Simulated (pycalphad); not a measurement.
CALPHAD calculation (pycalphad, COST 507 light-alloy database (1999)), 1 atm. These are 1990s assessments: newer ones move some temperatures and phases. Amounts are mole fractions of atoms.

### Question
Give the equilibrium state of Al-0.33Ce (at.%) at 302 °C.

### Answer
```
T = 575.00 K, P = 101325 Pa, N = 1 mol of atoms
G = -19457 J/mol, H = 6633 J/mol, S = 45.37 J/(mol K)  (SER reference)
chemical potentials (J/mol): Al -18841, Ce -205728
phase             fraction      x(Al)      x(Ce)
FCC_A1              0.9846     1.0000      1e-14
AL11_CEND3L         0.0154     0.7857     0.2143
```

### Question
Give the equilibrium state of Al-0.33Ce (at.%) at 627 °C.

### Answer
```
T = 900.00 K, P = 101325 Pa, N = 1 mol of atoms
G = -36483 J/mol, H = 17591 J/mol, S = 60.08 J/(mol K)  (SER reference)
chemical potentials (J/mol): Al -35861, Ce -224227
phase             fraction      x(Al)      x(Ce)
FCC_A1              0.8852     1.0000   1.26e-13
LIQUID              0.1148     0.9713     0.0287
```

Database names, with the compositions (at.%) that they take in these runs: AL11_CEND3L: Al 79 Ce 21. FCC_A1 is fcc.
